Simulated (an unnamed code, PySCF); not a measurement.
Isomers of C3H9N: 1 is CC(C)N, 2 is CCNC; one conformer of each (the lowest of an xTB search), B3LYP-D3(BJ)/def2-TZVP minima.
Isomer 1 (charge 0, multiplicity 1):
```xyz
13

C      1.289    -0.441     0.408
C      0.054    -0.123    -0.427
C     -0.563     1.218    -0.022
N     -0.877    -1.255    -0.346
H      1.736    -1.382     0.089
H      2.035     0.350     0.324
H      1.021    -0.533     1.466
H      0.362    -0.054    -1.476
H     -0.874     1.195     1.027
H      0.147     2.040    -0.144
H     -1.443     1.442    -0.629
H     -1.175    -1.390     0.616
H     -1.714    -1.066    -0.886
```
Isomer 2 (charge 0, multiplicity 1):
```xyz
13

C     -1.42989     0.50317     0.26185
C     -0.60289    -0.77407     0.08852
N      0.64209    -0.64335    -0.65901
C      1.64577     0.21057    -0.04344
H     -1.70247     0.92327    -0.70994
H     -2.35366     0.29322     0.80601
H     -0.88517     1.26754     0.81817
H     -0.35236    -1.18305     1.07236
H     -1.21052    -1.53135    -0.41391
H      0.44845    -0.33235    -1.60351
H      1.91267    -0.19964     0.93375
H      2.54699     0.20940    -0.65817
H      1.34099     1.25662     0.10734
```

No zero-point or thermal terms.

Rows in 6-31G* carry no dispersion term and start afresh at each structure (6-31G* with six Cartesian d functions). MP2/6-31G* freezes PySCF's default core.

Run with the unnamed code; PySCF for 6-31G* rows. Each number belongs to the level named beside it.

**Question.** Estimate the electronic energy of isomer 2 less that of isomer 1 that PBE0/def2-TZVPP returns for this input.

**Answer.** 39 kJ/mol
